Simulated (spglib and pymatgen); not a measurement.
```cif
data_Ca8Zn104
_chemical_formula_sum 'Ca8 Zn104'
_space_group_name_H-M_alt 'Fm-3c'
_space_group_IT_number 226
_space_group_name_Hall '-F 4a 2 3'
_cell_length_a 12.04225
_cell_length_b 12.04225
_cell_length_c 12.04225
_cell_angle_alpha 90.000
_cell_angle_beta 90.000
_cell_angle_gamma 90.000
loop_
_atom_site_label
_atom_site_type_symbol
_atom_site_symmetry_multiplicity
_atom_site_Wyckoff_symbol
_atom_site_fract_x
_atom_site_fract_y
_atom_site_fract_z
_atom_site_occupancy
Ca1 Ca 8 a 0.25000 0.25000 0.25000 1
Zn1 Zn 96 i 0.00000 0.17973 0.12005 1
Zn2 Zn 8 b 0.00000 0.00000 0.00000 1
```

Problem. Describe the stacking of atomic layers parallel to (001) and the surface mesh of an ideal cut.

Solution. Surface mesh 8.515 Å × 8.515 Å, angle 90.0°, area 72.51 Å². The stacking repeats (up to a lateral shift) every 6.021 Å. Layers (atoms within 0.1 Å grouped), per mesh:

| layer | height (Å) | atoms | gap to next (Å) |
|---|---|---|---|
| 1 | 0.00 | Zn10 | 1.45 |
| 2 | 1.45 | Zn4 | 0.72 |
| 3 | 2.16 | Zn4 | 0.85 |
| 4 | 3.01 | Ca2 | 0.85 |
| 5 | 3.86 | Zn4 | 0.72 |
| 6 | 4.58 | Zn4 | 1.45 |

Structure: Materials Project mp-672227, relaxed with DFT. Worked out with spglib and pymatgen to 0.01 Å.
